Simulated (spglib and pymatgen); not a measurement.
HfTe₃ structure problem

```cif
data_Hf2Te6
_chemical_formula_sum 'Hf2 Te6'
_space_group_name_H-M_alt 'P21/m'
_space_group_IT_number 11
_space_group_name_Hall '-P 2yb'
_cell_length_a 5.94675
_cell_length_b 3.98451
_cell_length_c 10.41870
_cell_angle_alpha 90.000
_cell_angle_beta 97.828
_cell_angle_gamma 90.000
loop_
_atom_site_label
_atom_site_type_symbol
_atom_site_symmetry_multiplicity
_atom_site_Wyckoff_symbol
_atom_site_fract_x
_atom_site_fract_y
_atom_site_fract_z
_atom_site_occupancy
Hf1 Hf 2 e 0.28725 0.75000 0.15903 1
Te1 Te 2 e 0.56135 0.25000 0.32003 1
Te2 Te 2 e 0.23738 0.25000 0.95047 1
Te3 Te 2 e 0.09764 0.25000 0.32667 1
```

### Question
Compute the powder pattern for Cu Kα radiation (λ = 1.54184 Å).

### Answer
Simulated powder pattern, Cu Kα, λ = 1.54184 Å (kinematic, ideal powder, no thermal factors, no anomalous dispersion; the 30 strongest lines at most, above 1 %, up to 2θ = 90°):

```tsv
2θ (°)	I/Imax (%)	hkl
8.57	42	(001)
16.28	14	(-1 0 1)
17.18	13	(002)
18.33	15	(101)
25.90	6.7	(003)
28.30	100	(012)
31.03	6.5	(-1 1 2)
32.73	25	(201)
32.89	23	(-2 0 2)
33.32	14	(112)
34.44	9.4	(013)
36.25	19	(-1 1 3)
37.99	22	(210)
38.03	25	(-2 1 1)
39.24	18	(113)
39.97	15	(211)
40.11	14	(-2 1 2)
41.70	12	(014)
42.81	6.9	(-1 1 4)
43.06	6.7	(203)
44.48	7.3	(-1 0 5)
45.53	22	(020)
48.69	6.6	(105)
57.20	9.9	(221)
57.30	9.4	(-2 2 2)
62.47	7.9	(-4 0 1)
69.84	7.0	(411)
70.08	7.1	(-4 1 3)
73.65	6.6	(032)
80.64	7.7	(-4 2 1)
```

Coordinates from mp-1025459 of the Materials Project (computed, not measured). By spglib and pymatgen, symprec 0.01 Å.
